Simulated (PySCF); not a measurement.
C3H3BO3, SMILES C1(C(OB1O)=C)=O. Atoms are numbered in the order given.

```xyz
10

C     -0.6984     2.2477     0.0000
C     -0.3788     0.9585     0.0000
O     -1.2385    -0.1446     0.0000
B     -0.2170    -1.0850     0.0000
O     -0.3787    -2.4073     0.0000
C      0.8801     0.1271     0.0000
O      2.0476     0.3962     0.0000
H      0.1103     2.9800     0.0000
H     -1.7358     2.5872     0.0000
H      0.4503    -2.8964     0.0000
```
Charge 0, spin multiplicity 1.

Geometry optimised at PBE0-D3(BJ)/def2-SVP. This is a generated structure with no PubChem entry under its InChIKey; it may be hypothetical. One conformer was computed; it need not be the lowest.

Vertical ionisation energy (IE) and electron affinity (EA) in eV. Rows of orbital energies are one-electron estimates. Where ΔSCF, EOM or ADC give a negative EA the extra electron is unbound and the value depends on the basis.

| level | IE | EA |
|---|---|---|
| −ε(HOMO), −ε(LUMO), HF/def2-TZVP (PySCF) | ? | ? |
| −ε(HOMO), −ε(LUMO), PBE/def2-TZVP (PySCF) | 5.81 | 3.36 |

Some entries are withheld; supply them. (Estimate from the structure and the level; the computed values follow.)


- −ε(HOMO), −ε(LUMO), HF/def2-TZVP (PySCF), IE: 10.23
- −ε(HOMO), −ε(LUMO), HF/def2-TZVP (PySCF), EA: -1.45
